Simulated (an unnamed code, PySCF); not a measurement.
HNa, triplet, at the geometry of the source list (a higher spin typed on purpose: for a closed-shell molecule this is an excited state) (in this run its highest filled SCF level lies above zero, so its values depend strongly on the basis, on diffuse functions most of all). Base run: WB97M-V/STO-3G (PySCF).

The PySCF input:
```python
from pyscf import gto, scf, dft

mol = gto.M(
    atom='''
Na    0.43450000    0.13180000   -0.63540000
H    -0.43450000   -0.13180000    0.63540000
''',
    basis='sto-3g',
    spin=2,
    verbose=4,
)

mf = dft.UKS(mol)
mf.xc = 'wb97m_v'
mf.kernel()
```

The same geometry, method and basis name were run in the unnamed code and PySCF, at each program's defaults and at the settings that a row names. The base is PySCF at its defaults. Differences at the defaults can come from grids, fitting, cores and function types together.

```
code and settings                                                               ΔE vs base (mEh)  basis functions      E (Eh)  SCF cycles  dipole (D)
------------------------------------------------------------------------------  ----------------  ---------------  ----------  ----------  ----------
PySCF, defaults (exact integrals, its default grid, spherical functions)                   0.000               10  -160.47046           7        1.44
unnamed code, defaults (factorised integrals, its default grid, spherical functions)             0.002               10  -160.47046           -           -
PySCF, density fitting with def2-universal-jkfit                                          -0.567               10  -160.47103           7        1.44
PySCF, fine grid                                                                           0.002               10  -160.47046           7        1.44
unnamed code, high accuracy                                                                      0.002               10  -160.47046           -           -
```

Open shells are given as the SCF converged; they aren't shown to be the lowest states, and a large step between rows can be another state.
